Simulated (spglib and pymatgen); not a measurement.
Simulated powder pattern, Cu Kα1, λ = 1.54056 Å (kinematic, ideal powder, no thermal factors, no anomalous dispersion; the 14 strongest lines at most, above 1 %, up to 2θ = 90°):

```tsv
2θ (°)	I/Imax (%)
18.84	8.0
26.92	45
38.22	29
38.33	31
40.85	100
51.68	29
55.24	7.3
59.23	10
66.07	21
66.14	11
70.87	21
76.11	8.6
79.04	5.1
88.53	9.4
```

Question: To which candidate does the pattern belong?
A) YBRh3, Pm-3m (No. 221), a = b = c = 4.1788 Å, α = β = γ = 90.00°
B) YCoC2, Amm2 (No. 38), a = 3.5748 Å, b = 4.4777 Å, c = 5.9639 Å, α = β = γ = 90.00°
C) Y(CoB)2, I4/mmm (No. 139), a = b = 3.5344 Å, c = 9.4117 Å, α = β = γ = 90.00°
D) YCo4B, P6/mmm (No. 191), a = b = 5.0191 Å, c = 6.8238 Å, α = β = 90.00°, γ = 120.00°

Answer: C, Y(CoB)2, I4/mmm (No. 139), a = b = 3.5344 Å, c = 9.4117 Å, α = β = γ = 90.00°

Other candidates: YCo4B, DFT-relaxed, Materials Project mp-10463; YCoC2, DFT-relaxed, Materials Project mp-4248; YBRh3, DFT-relaxed, Materials Project mp-29725.

The structure is the DFT-relaxed one (GGA, GGA+U or r2SCAN) of Materials Project entry mp-3515. Worked out with spglib and pymatgen to 0.01 Å.
